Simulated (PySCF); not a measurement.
All values below come from PBE-D3(BJ)/def2-TZVP // CAM-B3LYP-D3(BJ)/def2-TZVP (PySCF 2.14.0).

```python
import json, numpy as np
from pyscf import gto, dft
from fastk import lowrank_exchange
atoms = """
B      2.714856     0.323985     0.016959
B      1.213894     0.030239     0.095247
B     -0.325127    -0.331085     0.082224
C     -1.469459     0.053023     1.080983
H      3.863308     0.550791    -0.039653
H     -0.629400    -1.013280    -0.864426
H     -2.262558     0.577286     0.539184
H     -1.937547    -0.858347     1.465141
H     -1.167950     0.667395     1.927352
"""
def scf(charge, spin, dm0=None):
    mol = gto.M(atom=atoms, basis='def2-tzvp', ecp={}, charge=charge, spin=spin, verbose=4, max_memory=5040)
    mf = dft.KS(mol, xc='pbe').density_fit(auxbasis="def2-universal-jkfit")
    mf.disp = 'd3bj'
    mf.grids.level = 3
    mf.conv_tol = 1e-8
    mf.max_cycle = 60
    mf.kernel(dm0)
    if not mf.converged:
        mf = mf.newton().run(mf.mo_coeff, mf.mo_occ).undo_soscf()
    return mf
mf = scf(0, 0)
lowrank_exchange(mf)  # same exchange matrices as the stock routine, built faster for response steps
e, occ = np.ravel(mf.mo_energy), np.ravel(mf.mo_occ)
ev = 27.211386245988
occupied, empty = np.sort(e[occ > 0]) * ev, np.sort(e[occ == 0]) * ev
print("highest occupied levels (eV):", np.round(occupied[-6:], 3))
print("lowest empty levels (eV):", np.round(empty[:6], 3))
res = dict(converged=bool(mf.converged), energy=mf.e_tot, dispersion=float(mf.get_dispersion()) if mf.do_disp() else 0.0, nlc=bool(mf.do_nlc()), nao=mf.mol.nao, cycles=mf.cycles,
           occupied=occupied[-8:].tolist(), empty=empty[:8].tolist(), dipole=mf.dip_moment().tolist(), s2=float(mf.spin_square()[0]),
           mulliken=mf.mulliken_pop(verbose=3)[1].tolist(), meta_lowdin=mf.mulliken_meta(verbose=3)[1].tolist())
mf.grids = dft.gen_grid.Grids(mf.mol).set(level=1).build()  # coarser grid for the response steps
for singlet, n in ((True, 6), (False, 3)):
    td = mf.TDA(); td.singlet = singlet; td.nstates = n; td.conv_tol = 1e-4; td.kernel(); td.analyze(verbose=3)
    res["singlets" if singlet else "triplets"] = dict(e=(td.e * ev).tolist(), converged=np.ravel(td.converged).tolist(), f=td.oscillator_strength().tolist() if singlet else None)
dm = mf.make_rdm1()
res["vertical"] = []
for charge, spin in [(1, 1)]:
    ion = scf(charge, spin, np.array([dm / 2, dm / 2]) if dm.ndim == 2 else dm.sum(0))
    res["vertical"].append(dict(charge=charge, spin=spin, energy=ion.e_tot, converged=bool(ion.converged), s2=float(ion.spin_square()[0]), homo=float(np.ravel(ion.mo_energy)[np.ravel(ion.mo_occ) > 0].max() * ev)))
json.dump(res, open("result.json", "w"))
```

Output (fastk is a local helper that only speeds up exchange builds; the second block of atomic charges is the meta-Löwdin one):

```
nuclear repulsion = 68.5983294118217
number of shells = 64
number of NR pGTOs = 224
number of NR cGTOs = 154
basis = def2-tzvp
ecp = {}

******** <class 'pyscf.df.df_jk.DFRKS'> ********
method = DFRKS
initial guess = minao
damping factor = 0
level_shift factor = 0
DIIS = <class 'pyscf.scf.diis.CDIIS'>
diis_start_cycle = 1
diis_space = 8
diis_damp = 0
SCF conv_tol = 1e-08
SCF conv_tol_grad = None
SCF max_cycles = 60
direct_scf = False
XC library pyscf.dft.libxc version 7.1.2
    S. Lehtola, C. Steigemann, M. J. T. Oliveira, and M. A. L. Marques,  SoftwareX 7, 1–5 (2018)
XC functionals = pbe
    J. P. Perdew, K. Burke, and M. Ernzerhof,  Phys. Rev. Lett. 77, 3865 (1996)
    J. P. Perdew, K. Burke, and M. Ernzerhof,  Phys. Rev. Lett. 78, 1396 (1997)
    J. P. Perdew, K. Burke, and M. Ernzerhof,  Phys. Rev. Lett. 77, 3865 (1996)
    J. P. Perdew, K. Burke, and M. Ernzerhof,  Phys. Rev. Lett. 78, 1396 (1997)
radial grids:
    Treutler-Ahlrichs [JCP 102, 346 (1995); DOI:10.1063/1.469408] (M4) radial grids

becke partition: Becke, JCP 88, 2547 (1988); DOI:10.1063/1.454033
grids dens level: 3
symmetrized grids: False
small_rho_cutoff = 0
Initial guess from minao.
tot grids = 105296
Calc dispersion correction with DFTD3.
Parameters: xc=pbe, version=d3bj, atm=False
init E= -115.373403289884
  HOMO = -0.250310309661845  LUMO = -0.222674023785572  gap/eV = 0.75202
cycle= 1 E= -115.245824218607  delta_E= 0.128  |g|= 0.565  |ddm|= 2.55
  HOMO = -0.142935040544533  LUMO = -0.121866124551499  gap/eV = 0.57331
cycle= 2 E= -113.147986078761  delta_E=  2.1  |g|= 2.03  |ddm|= 2.21
  HOMO = -0.14864278047262  LUMO = -0.123547906219425  gap/eV = 0.68287
cycle= 3 E= -115.291147806027  delta_E= -2.14  |g|= 0.35  |ddm|= 1.95
  HOMO = -0.203339948507346  LUMO = -0.192459424832211  gap/eV = 0.29607
cycle= 4 E= -115.336668288927  delta_E= -0.0455  |g|= 0.218  |ddm|= 0.59
  HOMO = -0.197201533799412  LUMO = -0.186414316555492  gap/eV = 0.29354
cycle= 5 E= -115.357136178909  delta_E= -0.0205  |g|= 0.0708  |ddm|= 0.248
  HOMO = -0.190145398362996  LUMO = -0.179979502443873  gap/eV = 0.27663
cycle= 6 E= -115.358768997529  delta_E= -0.00163  |g|= 0.0206  |ddm|= 0.0823
  HOMO = -0.19193178856207  LUMO = -0.180985509064505  gap/eV = 0.29786
cycle= 7 E= -115.358897531929  delta_E= -0.000129  |g|= 0.0112  |ddm|= 0.0273
  HOMO = -0.19124601672921  LUMO = -0.180430712067559  gap/eV = 0.29430
cycle= 8 E= -115.358947612976  delta_E= -5.01e-05  |g|= 0.00225  |ddm|= 0.0143
  HOMO = -0.191266945010531  LUMO = -0.180414245548011  gap/eV = 0.29532
cycle= 9 E= -115.358949341526  delta_E= -1.73e-06  |g|= 0.000347  |ddm|= 0.0027
  HOMO = -0.191273102016339  LUMO = -0.180419898849488  gap/eV = 0.29533
cycle= 10 E= -115.358949392752  delta_E= -5.12e-08  |g|= 0.000121  |ddm|= 0.000489
  HOMO = -0.19127219215267  LUMO = -0.180417571556075  gap/eV = 0.29537
cycle= 11 E= -115.358949398471  delta_E= -5.72e-09  |g|= 2.93e-05  |ddm|= 0.000158
  HOMO = -0.191266568271152  LUMO = -0.180409634495314  gap/eV = 0.29543
Extra cycle  E= -115.358949395136  delta_E= 3.33e-09  |g|= 8.54e-05  |ddm|= 0.000118
converged SCF energy = -115.358949395136
highest occupied levels (eV): [-10.299  -9.721  -9.626  -8.039  -7.133  -5.205]
lowest empty levels (eV): [-4.909 -2.438 -0.434  0.77   1.154  1.37 ]
Calc dispersion correction with DFTD3.
Parameters: xc=pbe, version=d3bj, atm=False
Dipole moment(X, Y, Z, Debye):  0.78927,  0.36820,  0.28746
 ** Mulliken atomic charges  **
charge of    0B =      0.11084
charge of    1B =     -0.28034
charge of    2B =      0.06013
charge of    3C =     -0.41401
charge of    4H =      0.09885
charge of    5H =      0.02631
charge of    6H =      0.13821
charge of    7H =      0.13816
charge of    8H =      0.12184
 ** Mulliken atomic charges  **
charge of    0B =      0.04235
charge of    1B =     -0.05106
charge of    2B =     -0.09118
charge of    3C =     -0.43214
charge of    4H =      0.06849
charge of    5H =      0.05622
charge of    6H =      0.14339
charge of    7H =      0.14326
charge of    8H =      0.12068
tot grids = 33080

******** <class 'pyscf.tdscf.rks.TDA'> for <class 'pyscf.df.df_jk.DFRKS'> ********
nstates = 6 singlet
deg_eia_thresh = 1.000e-03
wfnsym = None
conv_tol = 0.0001
eigh lindep = 1e-12
eigh level_shift = 0
eigh max_cycle = 100

Excitation energies (eV)
[0.42378371 2.47942141 3.38967429 4.73108893 4.75431371 4.84697785]

** Singlet excitation energies and oscillator strengths **
Excited State   1:      0.42378 eV   2925.65 nm  f=0.0000
Excited State   2:      2.47942 eV    500.05 nm  f=0.0034
Excited State   3:      3.38967 eV    365.77 nm  f=0.0021
Excited State   4:      4.73109 eV    262.06 nm  f=0.0004
Excited State   5:      4.75431 eV    260.78 nm  f=0.0022
Excited State   6:      4.84698 eV    255.80 nm  f=0.1746

******** <class 'pyscf.tdscf.rks.TDA'> for <class 'pyscf.df.df_jk.DFRKS'> ********
nstates = 3 triplet
deg_eia_thresh = 1.000e-03
wfnsym = None
conv_tol = 0.0001
eigh lindep = 1e-12
eigh level_shift = 0
eigh max_cycle = 100

Excitation energies (eV)
[1.94380518 2.07928268 2.95195347]

** Triplet excitation energies and oscillator strengths **
Excited State   1:      1.94381 eV    637.84 nm  f=0.0000
Excited State   2:      2.07928 eV    596.28 nm  f=0.0000
Excited State   3:      2.95195 eV    420.01 nm  f=0.0000

nuclear repulsion = 68.5983294118217
number of shells = 64
number of NR pGTOs = 224
number of NR cGTOs = 154
basis = def2-tzvp
ecp = {}

******** <class 'pyscf.df.df_jk.DFUKS'> ********
method = DFUKS
initial guess = minao
damping factor = 0
level_shift factor = 0
DIIS = <class 'pyscf.scf.diis.CDIIS'>
diis_start_cycle = 1
diis_space = 8
diis_damp = 0
SCF conv_tol = 1e-08
SCF conv_tol_grad = None
SCF max_cycles = 60
direct_scf = False
number electrons alpha = 13  beta = 12
XC library pyscf.dft.libxc version 7.1.2
    S. Lehtola, C. Steigemann, M. J. T. Oliveira, and M. A. L. Marques,  SoftwareX 7, 1–5 (2018)
XC functionals = pbe
    J. P. Perdew, K. Burke, and M. Ernzerhof,  Phys. Rev. Lett. 77, 3865 (1996)
    J. P. Perdew, K. Burke, and M. Ernzerhof,  Phys. Rev. Lett. 78, 1396 (1997)
    J. P. Perdew, K. Burke, and M. Ernzerhof,  Phys. Rev. Lett. 77, 3865 (1996)
    J. P. Perdew, K. Burke, and M. Ernzerhof,  Phys. Rev. Lett. 78, 1396 (1997)
radial grids:
    Treutler-Ahlrichs [JCP 102, 346 (1995); DOI:10.1063/1.469408] (M4) radial grids

becke partition: Becke, JCP 88, 2547 (1988); DOI:10.1063/1.454033
grids dens level: 3
symmetrized grids: False
small_rho_cutoff = 0
tot grids = 105296
Calc dispersion correction with DFTD3.
Parameters: xc=pbe, version=d3bj, atm=False
init E= -115.358949395136
  alpha nocc = 13  HOMO = -0.191278490910616  LUMO = -0.180430089928878
  beta  nocc = 12  HOMO = -0.262097732624433  LUMO = -0.191278490910616

WARN: HOMO -0.191278490910616 >= LUMO -0.191278490910616

cycle= 1 E= -115.02052834943  delta_E= 0.338  |g|= 0.184  |ddm|= 0.339
  alpha nocc = 13  HOMO = -0.490879980972831  LUMO = -0.466837752675168

WARN: beta  nocc = 12  HOMO -0.488034583608482 >= LUMO -0.48741641695691

WARN: HOMO -0.488034583608482 >= LUMO -0.48741641695691

cycle= 2 E= -113.842141327048  delta_E= 1.18  |g|= 1.08  |ddm|=  1.1
  alpha nocc = 13  HOMO = -0.485994740452103  LUMO = -0.439201247753473
  beta  nocc = 12  HOMO = -0.513369146020715  LUMO = -0.444038449236039
  HOMO = -0.485994740452  LUMO = -0.444038449236  gap/eV = 1.14169
cycle= 3 E= -115.045914414452  delta_E= -1.2  |g|= 0.141  |ddm|= 0.843
  alpha nocc = 13  HOMO = -0.460312909910099  LUMO = -0.412577417153541
  beta  nocc = 12  HOMO = -0.477446865004793  LUMO = -0.416017979294548
  HOMO = -0.46031290991  LUMO = -0.416017979295  gap/eV = 1.20533
cycle= 4 E= -115.058484330052  delta_E= -0.0126  |g|= 0.0467  |ddm|= 0.211
  alpha nocc = 13  HOMO = -0.459297598552226  LUMO = -0.406697553932567
  beta  nocc = 12  HOMO = -0.476217149872802  LUMO = -0.41076787665667
  HOMO = -0.459297598552  LUMO = -0.410767876657  gap/eV = 1.32056
cycle= 5 E= -115.059837916753  delta_E= -0.00135  |g|= 0.0129  |ddm|= 0.0711
  alpha nocc = 13  HOMO = -0.459144087135954  LUMO = -0.405293872777794
  beta  nocc = 12  HOMO = -0.477391777201131  LUMO = -0.410683957784061
  HOMO = -0.459144087136  LUMO = -0.410683957784  gap/eV = 1.31867
cycle= 6 E= -115.059963391948  delta_E= -0.000125  |g|= 0.00584  |ddm|= 0.0227
  alpha nocc = 13  HOMO = -0.458797420564813  LUMO = -0.404576031964341
  beta  nocc = 12  HOMO = -0.47778966571925  LUMO = -0.409782408662239
  HOMO = -0.458797420565  LUMO = -0.409782408662  gap/eV = 1.33377
cycle= 7 E= -115.05998475632  delta_E= -2.14e-05  |g|= 0.00181  |ddm|= 0.00859
  alpha nocc = 13  HOMO = -0.458937758743485  LUMO = -0.404550063822944
  beta  nocc = 12  HOMO = -0.477398028140858  LUMO = -0.409908509926934
  HOMO = -0.458937758743  LUMO = -0.409908509927  gap/eV = 1.33415
cycle= 8 E= -115.059987887531  delta_E= -3.13e-06  |g|= 0.000965  |ddm|= 0.00355
  alpha nocc = 13  HOMO = -0.458964305504838  LUMO = -0.40454974384225
  beta  nocc = 12  HOMO = -0.477487947334517  LUMO = -0.409890951426874
  HOMO = -0.458964305505  LUMO = -0.409890951427  gap/eV = 1.33535
cycle= 9 E= -115.059988700989  delta_E= -8.13e-07  |g|= 0.000303  |ddm|= 0.00132
  alpha nocc = 13  HOMO = -0.45900044887768  LUMO = -0.404568833373755
  beta  nocc = 12  HOMO = -0.477502915923466  LUMO = -0.409894167494853
  HOMO = -0.459000448878  LUMO = -0.409894167495  gap/eV = 1.33625
cycle= 10 E= -115.05998878577  delta_E= -8.48e-08  |g|= 0.000105  |ddm|= 0.000442
  alpha nocc = 13  HOMO = -0.45899155112002  LUMO = -0.404552585861292
  beta  nocc = 12  HOMO = -0.477506756826333  LUMO = -0.409871421624202
  HOMO = -0.45899155112  LUMO = -0.409871421624  gap/eV = 1.33663
cycle= 11 E= -115.059988798909  delta_E= -1.31e-08  |g|= 3.6e-05  |ddm|= 0.000192
  alpha nocc = 13  HOMO = -0.45898858972744  LUMO = -0.404549194950524
  beta  nocc = 12  HOMO = -0.477510068518136  LUMO = -0.409859227717045
  HOMO = -0.458988589727  LUMO = -0.409859227717  gap/eV = 1.33688
cycle= 12 E= -115.059988801944  delta_E= -3.03e-09  |g|= 1.7e-05  |ddm|= 0.000121
  alpha nocc = 13  HOMO = -0.458994441065813  LUMO = -0.404554942108765
  beta  nocc = 12  HOMO = -0.477509219284613  LUMO = -0.409864205175976
  HOMO = -0.458994441066  LUMO = -0.409864205176  gap/eV = 1.33690
Extra cycle  E= -115.059988801563  delta_E= 3.8e-10  |g|= 2.96e-05  |ddm|= 5.96e-05
converged SCF energy = -115.059988801563  <S^2> = 0.7561684  2S+1 = 2.0061589
```

Cost: very roughly 40 core-seconds.
